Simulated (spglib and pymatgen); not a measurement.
Sr(AsO3)2: a form to analyse

The cell below is in an arbitrary setting: basis, origin, orientation and order of atoms are not standard.

```yaml
crystal:
  lattice:
    - [-2.43715, -4.22127, 10.90272]
    - [-2.43715, 4.22127, 10.90272]
    - [-2.43715, -4.22127, 0.00000]
  atoms:
    - { symbol: As, position: [0.15724, 0.79013, 0.36202] }
    - { symbol: As, position: [0.99057, 0.45680, 0.86202] }
    - { symbol: As, position: [0.49057, 0.45680, 0.36202] }
    - { symbol: As, position: [0.65724, 0.79013, 0.86202] }
    - { symbol: O, position: [0.22861, 0.12347, 0.57404] }
    - { symbol: O, position: [0.30246, 0.74020, 0.88346] }
    - { symbol: O, position: [0.41919, 0.12347, 0.15000] }
    - { symbol: O, position: [0.11188, 0.74020, 0.69077] }
    - { symbol: O, position: [0.34534, 0.50674, 0.84058] }
    - { symbol: O, position: [0.03592, 0.50674, 0.15000] }
    - { symbol: O, position: [0.80246, 0.74020, 0.00019] }
    - { symbol: O, position: [0.72861, 0.12347, 0.84058] }
    - { symbol: O, position: [0.61188, 0.74020, 0.57404] }
    - { symbol: O, position: [0.53592, 0.50674, 0.03327] }
    - { symbol: O, position: [0.91919, 0.12347, 0.88346] }
    - { symbol: O, position: [0.84534, 0.50674, 0.72385] }
    - { symbol: Sr, position: [0.57390, 0.12347, 0.61202] }
    - { symbol: Sr, position: [0.07390, 0.12347, 0.11202] }
```

### Question
Determine the space group and list the independent atoms.

### Answer
Hexagonal, point group 6/mmm, Pearson symbol hP18; the primitive cell holds 18 atoms. Sites, in one of the equivalent choices of origin:

Space group P6₃/mcm (No. 193); a = 4.874 Å, b = 4.874 Å, c = 10.903 Å, α = 90.00°, β = 90.00°, γ = 120.00°

```tsv
atom	site	symmetry	x	y	z
Sr	2a	-62m	0.0000	0.0000	0.2500
As	4d	3.2	0.3333	0.6667	0.0000
O	12k	..m	0.6167	0.6167	0.0953
```

The structure is the DFT-relaxed one (GGA, GGA+U or r2SCAN) of Materials Project entry mp-983061. Analysis: spglib and pymatgen, 0.01 Å.
